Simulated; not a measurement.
# Amorphous SiCO: valence band and core levels, part 3 of 8

How wide do site differences make the core lines of amorphous SiCO?

DFT, PBE, plane-wave PAW, scalar-relativistic; PAW set soft_1.

So far. Step 3 (Dynamics at 3500 K): Beyond half the shortest lattice vector, 4.0 Å, g(r) counts periodic images.

## 4. Dynamics at 1925 K

A short run with the thermostat set to 1925 K, starting from rest and too brief to equilibrate, lets it settle further; the cutoff and mesh are cut down, since only a plausible structure is wanted.

input.yaml

```yaml
crystal:
  lattice:
    - [7.9795914344, 0.0, 0.0]
    - [0.0, 7.9795914344, 0.0]
    - [0.0, 0.0, 7.9795914344]
  atoms:
    - { symbol: Si, position: [0.702543662, 0.9233819455, 0.734675328] }
    - { symbol: Si, position: [0.2181368458, 0.1483108648, 0.3737483727] }
    - { symbol: Si, position: [0.3144961002, -0.1117035709, 0.1364877434] }
    - { symbol: Si, position: [1.0211648996, 0.9141852982, 0.4610687188] }
    - { symbol: Si, position: [0.7811389396, 0.4593267502, 0.5675719633] }
    - { symbol: Si, position: [0.6263589426, 0.9817569192, 0.3850508364] }
    - { symbol: Si, position: [0.8690194586, 0.845936942, 0.0960668026] }
    - { symbol: Si, position: [0.7256291119, 0.5332476193, -0.0608864692] }
    - { symbol: Si, position: [0.4144429838, 0.3881807177, 0.6362072235] }
    - { symbol: Si, position: [0.0932632246, 0.5881420438, 0.6607423192] }
    - { symbol: Si, position: [0.1997824255, 0.5699541258, 0.2127985554] }
    - { symbol: Si, position: [0.3473715456, 0.7427784369, 0.8373201717] }
    - { symbol: O, position: [0.5286473631, 0.18706951, 0.2847113773] }
    - { symbol: O, position: [0.697052445, 1.1996961588, 1.0313679736] }
    - { symbol: O, position: [0.2756690441, 0.7508641801, 0.2720619527] }
    - { symbol: O, position: [0.5142585767, 0.9231985411, 1.079792212] }
    - { symbol: O, position: [0.9898783199, 0.4191134641, 0.5645406268] }
    - { symbol: O, position: [-0.1089943839, 0.7901438447, 0.9031928751] }
    - { symbol: O, position: [0.0501230434, 0.7453182742, 0.567648287] }
    - { symbol: O, position: [-0.0137182674, -0.0962433209, 0.2582395601] }
    - { symbol: O, position: [0.2223703762, 0.7819510712, 0.9794606713] }
    - { symbol: O, position: [0.342864859, 0.5634443794, 0.5681140765] }
    - { symbol: O, position: [0.6478996463, 0.3625618882, 0.687993067] }
    - { symbol: O, position: [0.513994485, 0.6349983301, 0.986677274] }
    - { symbol: C, position: [0.2211427301, 0.103390263, 0.1358881816] }
    - { symbol: C, position: [-0.1016661586, 0.5072374292, 1.0963450189] }
    - { symbol: C, position: [0.2645148431, 0.4397303383, -0.0096230747] }
    - { symbol: C, position: [0.645662676, 0.8451515198, 1.2036746906] }
    - { symbol: C, position: [0.4018915576, 1.0044831305, 0.5254692369] }
    - { symbol: C, position: [0.3063365278, 0.9226235676, 0.6461632851] }
    - { symbol: C, position: [0.0084056691, 0.6214919853, 0.0820387185] }
    - { symbol: C, position: [-0.2028292716, 0.9225543815, 0.5346691806] }
    - { symbol: C, position: [0.6026793467, 0.1565875659, 0.9450640183] }
    - { symbol: C, position: [0.4048424087, 0.323239331, 0.2635570412] }
    - { symbol: C, position: [0.3317049856, 0.3178750638, 0.8661175762] }
    - { symbol: C, position: [0.2467424017, 0.2389940997, 0.0029611304] }
kpoints:
  mp_grid: { grid: [1, 1, 1] }
scf:
  occupations: { method: fermi_dirac, width: 0.1 }
  n_extra_bands: 24
hamiltonian:
  xc: pbe
  pseudopotentials: { kind: paw, paw: { folder: soft_1 } }
output:
  forces: true
basis:
  ecutwfc: 320
md:
  timestep: 1.5
  n_steps: 396
  ensemble: nvt_langevin
  temperature: 1925
  seed: 1
```

Command:

```
> dft run input.yaml --threads 8 --pin off --max-ram 23552MiB --backend cpu --events-out ev --progress --plain --runs-dir out
```

Numbers of over 12 decimals in the logs are rounded to 6 here.

What it wrote:

```text
[...]
Crystal: 36 atoms, lattice volume = 508.092 Å³
Basis set: ecut = 320 eV, 6619 PW (Γ), exchange–correlation on 96×96×96 points (8 copies of the dense FFT grid, shifted against one another)
Bands: 108, of which v1, the nominal top of the filled ones, is band 84 counted from 1 (83 counted from 0)
Symmetry: 1 space group operations
k-points: 1
[...]
SCF iter   1: F=—  HF=-17441.238556 eV  |F-HF|=—  |Δ(HF+E_count)|=         —  Δρ=1.10e-1  dr2=1.19e2  ethr=3.10e-3  ⟨swp⟩=8.0  Hψ=556  notcnv=0  defer=1
[...]
SCF iter  15: F=-17414.649570 eV  HF=-17414.649570 eV  |F-HF|=5.17e-9  |Δ(HF+E_count)|=   3.83e-9  Δρ=9.25e-7  dr2=7.56e-9  ethr=2.14e-11  ⟨swp⟩=4.0  Hψ=344  notcnv=0
SCF 1 converged in 15 iterations: F = -17414.649570 eV  dr2 = 7.56e-9
[...]
NSCF: frozen V_eff on 1 k-points
md step     0: t =     0.00 fs  T =     0.0 K  F+E_penalty+E_count = -17414.64957014 eV  E_kin = 0.000000 eV  (15 SCF iters)
[...]
SCF iter   9: F=-17414.995168 eV  HF=-17414.995168 eV  |F-HF|=8.47e-9  |Δ(HF+E_count)|=   6.21e-9  Δρ=1.20e-6  dr2=1.10e-8  ethr=2.14e-11  ⟨swp⟩=4.0  Hψ=349  notcnv=0
SCF 2 converged in 9 iterations: F = -17414.995168 eV  dr2 = 1.10e-8
[...]
md step     1: t =     1.50 fs  T =   120.3 K  F+E_penalty+E_count = -17414.99516801 eV  E_kin = 0.559740 eV  (9 SCF iters)
[...]
SCF iter  10: F=-17415.790454 eV  HF=-17415.790454 eV  |F-HF|=6.58e-9  |Δ(HF+E_count)|=   6.31e-9  Δρ=1.16e-6  dr2=9.74e-9  ethr=2.14e-11  ⟨swp⟩=4.0  Hψ=341  notcnv=0
SCF 3 converged in 10 iterations: F = -17415.790454 eV  dr2 = 9.74e-9
[...]
md step     2: t =     3.00 fs  T =   343.3 K  F+E_penalty+E_count = -17415.79045433 eV  E_kin = 1.597620 eV  (10 SCF iters)
[... from here on, the SCF cycles and remarks between the steps are left out ...]
md step     3: t =     4.50 fs  T =   594.1 K  F+E_penalty+E_count = -17416.78484346 eV  E_kin = 2.764458 eV  (10 SCF iters)
md step     4: t =     6.00 fs  T =   800.1 K  F+E_penalty+E_count = -17417.88915860 eV  E_kin = 3.722924 eV  (10 SCF iters)
md step     5: t =     7.50 fs  T =  1091.7 K  F+E_penalty+E_count = -17419.01254349 eV  E_kin = 5.080061 eV  (8 SCF iters)
md step     6: t =     9.00 fs  T =  1274.0 K  F+E_penalty+E_count = -17419.93178023 eV  E_kin = 5.928600 eV  (9 SCF iters)
md step     7: t =    10.50 fs  T =  1349.7 K  F+E_penalty+E_count = -17420.30745938 eV  E_kin = 6.280582 eV  (9 SCF iters)
md step     8: t =    12.00 fs  T =  1436.4 K  F+E_penalty+E_count = -17420.25811067 eV  E_kin = 6.684078 eV  (9 SCF iters)
md step     9: t =    13.50 fs  T =  1487.3 K  F+E_penalty+E_count = -17420.91756621 eV  E_kin = 6.921146 eV  (9 SCF iters)
md step    10: t =    15.00 fs  T =  1648.5 K  F+E_penalty+E_count = -17422.13127228 eV  E_kin = 7.671043 eV  (11 SCF iters)
md step    11: t =    16.50 fs  T =  1794.1 K  F+E_penalty+E_count = -17422.85893069 eV  E_kin = 8.348774 eV  (10 SCF iters)
md step    12: t =    18.00 fs  T =  1878.0 K  F+E_penalty+E_count = -17423.23752894 eV  E_kin = 8.739172 eV  (11 SCF iters)
md step    13: t =    19.50 fs  T =  1931.0 K  F+E_penalty+E_count = -17423.54493521 eV  E_kin = 8.985543 eV  (9 SCF iters)
md step    14: t =    21.00 fs  T =  2008.9 K  F+E_penalty+E_count = -17423.84654165 eV  E_kin = 9.348049 eV  (10 SCF iters)
md step    15: t =    22.50 fs  T =  2147.3 K  F+E_penalty+E_count = -17424.08089709 eV  E_kin = 9.992141 eV  (9 SCF iters)
md step    16: t =    24.00 fs  T =  2107.9 K  F+E_penalty+E_count = -17424.26543782 eV  E_kin = 9.808927 eV  (9 SCF iters)
md step    17: t =    25.50 fs  T =  2073.3 K  F+E_penalty+E_count = -17424.46464559 eV  E_kin = 9.647907 eV  (9 SCF iters)
md step    18: t =    27.00 fs  T =  2162.2 K  F+E_penalty+E_count = -17424.74242579 eV  E_kin = 10.061653 eV  (9 SCF iters)
md step    19: t =    28.50 fs  T =  2127.2 K  F+E_penalty+E_count = -17425.16435220 eV  E_kin = 9.898461 eV  (8 SCF iters)
md step    20: t =    30.00 fs  T =  2226.0 K  F+E_penalty+E_count = -17425.74733984 eV  E_kin = 10.358274 eV  (11 SCF iters)
md step    21: t =    31.50 fs  T =  2437.6 K  F+E_penalty+E_count = -17426.41522011 eV  E_kin = 11.343260 eV  (8 SCF iters)
md step    22: t =    33.00 fs  T =  2519.3 K  F+E_penalty+E_count = -17427.00186571 eV  E_kin = 11.723364 eV  (8 SCF iters)
md step    23: t =    34.50 fs  T =  2677.7 K  F+E_penalty+E_count = -17427.46458630 eV  E_kin = 12.460368 eV  (8 SCF iters)
md step    24: t =    36.00 fs  T =  2638.4 K  F+E_penalty+E_count = -17427.64510296 eV  E_kin = 12.277239 eV  (8 SCF iters)
md step    25: t =    37.50 fs  T =  2618.8 K  F+E_penalty+E_count = -17427.23904245 eV  E_kin = 12.186138 eV  (9 SCF iters)
md step    26: t =    39.00 fs  T =  2442.6 K  F+E_penalty+E_count = -17426.33580798 eV  E_kin = 11.366280 eV  (10 SCF iters)
md step    27: t =    40.50 fs  T =  2342.2 K  F+E_penalty+E_count = -17426.04189129 eV  E_kin = 10.899127 eV  (10 SCF iters)
md step    28: t =    42.00 fs  T =  2491.3 K  F+E_penalty+E_count = -17426.24416887 eV  E_kin = 11.593129 eV  (12 SCF iters)
md step    29: t =    43.50 fs  T =  2469.3 K  F+E_penalty+E_count = -17426.12543808 eV  E_kin = 11.490492 eV  (12 SCF iters)
md step    30: t =    45.00 fs  T =  2344.2 K  F+E_penalty+E_count = -17425.79752580 eV  E_kin = 10.908486 eV  (14 SCF iters)
md step    31: t =    46.50 fs  T =  2227.2 K  F+E_penalty+E_count = -17425.46410242 eV  E_kin = 10.363882 eV  (11 SCF iters)
md step    32: t =    48.00 fs  T =  2130.9 K  F+E_penalty+E_count = -17425.12994704 eV  E_kin = 9.916061 eV  (10 SCF iters)
md step    33: t =    49.50 fs  T =  2199.9 K  F+E_penalty+E_count = -17424.73392558 eV  E_kin = 10.236742 eV  (10 SCF iters)
md step    34: t =    51.00 fs  T =  2186.9 K  F+E_penalty+E_count = -17424.38976441 eV  E_kin = 10.176252 eV  (10 SCF iters)
md step    35: t =    52.50 fs  T =  2042.5 K  F+E_penalty+E_count = -17424.42642195 eV  E_kin = 9.504472 eV  (10 SCF iters)
md step    36: t =    54.00 fs  T =  2195.0 K  F+E_penalty+E_count = -17424.88467546 eV  E_kin = 10.213961 eV  (9 SCF iters)
md step    37: t =    55.50 fs  T =  2189.5 K  F+E_penalty+E_count = -17425.32433641 eV  E_kin = 10.188578 eV  (10 SCF iters)
md step    38: t =    57.00 fs  T =  2192.1 K  F+E_penalty+E_count = -17425.60942375 eV  E_kin = 10.200417 eV  (10 SCF iters)
md step    39: t =    58.50 fs  T =  2255.8 K  F+E_penalty+E_count = -17425.89586402 eV  E_kin = 10.496915 eV  (10 SCF iters)
[...]
md step    45: t =    67.50 fs  T =  2354.9 K  F+E_penalty+E_count = -17427.50895353 eV  E_kin = 10.958193 eV  (13 SCF iters)
md step    46: t =    69.00 fs  T =  2298.4 K  F+E_penalty+E_count = -17427.14975714 eV  E_kin = 10.695456 eV  (11 SCF iters)
md step    47: t =    70.50 fs  T =  2365.1 K  F+E_penalty+E_count = -17426.79274859 eV  E_kin = 11.005622 eV  (12 SCF iters)
md step    48: t =    72.00 fs  T =  2261.7 K  F+E_penalty+E_count = -17426.60647875 eV  E_kin = 10.524430 eV  (10 SCF iters)
md step    49: t =    73.50 fs  T =  2313.2 K  F+E_penalty+E_count = -17426.61618622 eV  E_kin = 10.764173 eV  (10 SCF iters)
md step    50: t =    75.00 fs  T =  2233.5 K  F+E_penalty+E_count = -17426.72183613 eV  E_kin = 10.393507 eV  (12 SCF iters)
md step    51: t =    76.50 fs  T =  2318.6 K  F+E_penalty+E_count = -17426.90675782 eV  E_kin = 10.789410 eV  (9 SCF iters)
md step    52: t =    78.00 fs  T =  2327.7 K  F+E_penalty+E_count = -17427.14239049 eV  E_kin = 10.831417 eV  (8 SCF iters)
md step    53: t =    79.50 fs  T =  2407.4 K  F+E_penalty+E_count = -17427.34611367 eV  E_kin = 11.202375 eV  (9 SCF iters)
md step    54: t =    81.00 fs  T =  2272.7 K  F+E_penalty+E_count = -17427.30239188 eV  E_kin = 10.575647 eV  (9 SCF iters)
md step    55: t =    82.50 fs  T =  2075.4 K  F+E_penalty+E_count = -17426.65043455 eV  E_kin = 9.657580 eV  (9 SCF iters)
SCF iter   1: F=—  HF=-17425.938624 eV  |F-HF|=—  |Δ(HF+E_count)|=         —  Δρ=3.28e-3  dr2=3.44e-2  ethr=3.20e-5  ⟨swp⟩=6.0  Hψ=423  notcnv=0  defer=10
[...]
SCF iter  10: F=-17425.926956 eV  HF=-17425.926956 eV  |F-HF|=4.18e-9  |Δ(HF+E_count)|=   7.35e-9  Δρ=1.49e-6  dr2=1.03e-8  ethr=2.14e-11  ⟨swp⟩=4.0  Hψ=356  notcnv=0
SCF 57 converged in 10 iterations: F = -17425.926956 eV  dr2 = 1.03e-8
[...]
md step    56: t =    84.00 fs  T =  1941.3 K  F+E_penalty+E_count = -17425.92695627 eV  E_kin = 9.033566 eV  (10 SCF iters)
SCF iter   1: F=—  HF=-17426.193934 eV  |F-HF|=—  |Δ(HF+E_count)|=         —  Δρ=7.20e-3  dr2=2.39e-1  ethr=2.05e-4  ⟨swp⟩=5.0  Hψ=383  notcnv=0  defer=10
[...]
SCF iter   9: F=—  HF=-17426.135238 eV  |F-HF|=—  |Δ(HF+E_count)|=
```

The job ended after 4.2 min (8 threads of Arm Neoverse V2, shared host; peak memory 0.44 GiB; 27 min of CPU time).

The trajectory, sampled:

```
time (fs)  T (K)  potential (meV/atom)
      0.0      0                   0.0
     39.0   2443                -324.6
     79.5   2407                -352.7
    118.5   2181                -360.4
    159.0   2484                -444.4
    198.0   1946                -415.8
    237.0   1794                -392.8
    277.5   1607                -392.8
    316.5   1781                -433.3
    357.0   1699                -442.7
    396.0   2173                -498.5
    435.0   2098                -510.6
    475.5   1842                -449.7
    514.5   2424                -506.2
    555.0   1788                -467.0
    594.0   1702                -485.3
```

Mean square displacement at the end: Si 0.78 Å², O 2.1 Å², C 2.1 Å².

Positions (Å) and forces (eV/Å) at 594.0 fs:

```xyz
36
Lattice="7.980 0.000 0.000 0.000 7.980 0.000 0.000 0.000 7.980" Properties=species:S:1:pos:R:3:forces:R:3 pbc="T T T"
Si    5.270    7.818    5.936    1.917    0.772    0.554
Si    1.592    0.489    4.189    0.307   -0.381   -0.765
Si    2.019   -0.729    1.461   -0.044   -2.455   -0.460
Si    7.413    7.910    3.457    1.630   -0.180    2.478
Si    5.940    3.639    4.729   -0.364    0.013    0.795
Si    4.403    8.729    3.447   -2.356   -1.970   -1.538
Si    6.266    7.077    1.040    0.587    0.983    1.209
Si    4.874    4.756   -1.239   -1.407   -0.694    1.329
Si    1.562    1.928    6.098    2.072    2.770    1.908
Si    0.543    4.804    5.366    7.811    0.461   -3.194
Si    0.116    4.607    2.077    2.551    3.304    0.674
Si    2.354    5.929    6.758   -0.498    2.123    0.532
O     4.565    2.264    1.086    0.157   -0.108   -0.238
O     5.258   10.721    6.325   -0.420   -1.046   -0.576
O     1.396    5.736    1.989    1.547    3.620   -1.248
O     3.744    6.777    9.112   -1.032    1.367    1.753
O     7.263    4.119    5.734   -6.414   -2.791    2.790
O    -1.383    7.498    7.524   -2.474    0.840   -4.427
O     0.284    4.640    3.674   -0.747   -0.096    2.336
O    -0.534   -0.049    1.886    0.040    0.070   -2.019
O     1.725    7.271    7.816   -0.004   -1.381   -1.276
O     1.720    3.502    5.535   -1.214   -0.535   -0.442
O     3.292    1.757    6.697   -1.295   -0.359   -0.461
O     3.133    4.584    7.386    1.675    1.907   -1.085
C     2.063    1.047    2.364   -0.109   -3.688    1.940
C    -2.082    4.461    8.556   -4.748   -4.950   -2.334
C     1.211    3.358    1.392   -2.095   -2.223   -1.747
C     4.639    7.451    9.843    0.411    0.613   -0.158
C     3.161    7.524    4.536    0.931    0.727    0.334
C     3.611    6.997    5.746   -1.292   -1.292   -0.460
C    -1.286    5.356    1.239    0.235   -1.613    0.963
C    -2.049    8.260    4.181    0.162   -0.868    3.560
C     4.471    1.589    6.224    0.493    1.543    0.694
C     5.241    3.165    0.748    3.156    4.587    0.932
C     1.357    2.525    8.273   -0.159   -1.004   -0.192
C     1.530    1.961    1.591    0.990    1.936   -2.162
```

The pair distribution g(r) has structure finer than the step of the table below, so its rows give means over 0.2 Å, whole bins alone (the curve runs from 0.0349 to 5.55 Å). Peaks (Å: height): Si–Si 2.76: 2.78, 3.25: 3.15, 3.53: 1.70, 4.85: 1.88; Si–O 1.71: 6.87, 2.90: 1.44, 3.32: 2.33, 4.15: 1.60; Si–C 1.85: 6.90, 2.76: 2.11, 4.36: 1.45; O–O 2.20: 1.66, 2.55: 3.56, 2.90: 1.80, 3.18: 1.69; O–C 1.29: 2.41, 1.43: 3.19, 2.90: 2.87, 5.48: 1.92.

From the last frames. The pair distribution g(r) by r; means over each step:

```
r (Å)  Si–Si    Si–O   Si–C    O–O      O–C
  0.8      0       0      0      0        0
  1.0      0       0      0      0   0.0841
  1.2      0       0      0      0     1.42
  1.4      0   0.230      0      0     1.74
  1.6      0    4.15  0.127      0  0.00925
  1.8      0    3.76   3.93      0        0
  2.0      0   0.671   1.99      0        0
  2.2  0.393   0.455  0.521  0.757   0.0212
  2.4  0.667  0.0454  0.105   1.66    0.525
  2.6  0.866   0.607  0.716   2.96    0.518
  2.8   1.26   0.667   1.37   1.12     1.94
  3.0   1.07   0.623   1.09   1.48     1.70
  3.2   1.75   0.756  0.632   1.10     1.49
  3.4   1.29    1.19  0.631  0.341     1.17
  3.6   1.17    1.01  0.700  0.578     1.24
  3.8  0.467   0.991   1.00  0.868     1.04
  4.0  0.921    1.40  0.935  0.480     1.16
  4.2  0.990   0.956   1.19  0.463     1.47
  4.4  0.666   0.993   1.24  0.836    0.854
  4.6   1.13    1.05   1.00   1.09    0.770
  4.8   1.48    1.14   1.29  0.711     1.16
  5.0  0.852   0.813  0.986   1.06     1.09
  5.2  0.759   0.778   1.10  0.861    0.838
  5.4  0.991   0.766   1.02   1.01     1.46
```

Beyond half the shortest lattice vector, 4.0 Å, g(r) counts periodic images.

A gap read on the k-mesh alone can miss the band edges.

Numbers from this step:

* free energy: -17432.1197 eV
* energy at zero smearing: -17432.0832 eV
* smearing term TS: 0.07301 eV
* Fermi energy: 5.333 eV
* gap on the k-mesh: 0.6551 eV

(Part 3 of 8 ends here.)

[Logs are printed without paths, hosts, clocks, repeated set-up lines and the standing remarks that a program may print on its own settings, such as how far it seeks lower states.]

[Hosts, paths, dates, database ids (printed as entryN), source tags and the programs' standing remarks are cut or masked in the printed files.]

[Maps of the electrostatic potential energy from the program leave out the sawtooth potential of an applied field or a dipole correction, so their vacuum need not be flat; work functions include it.]
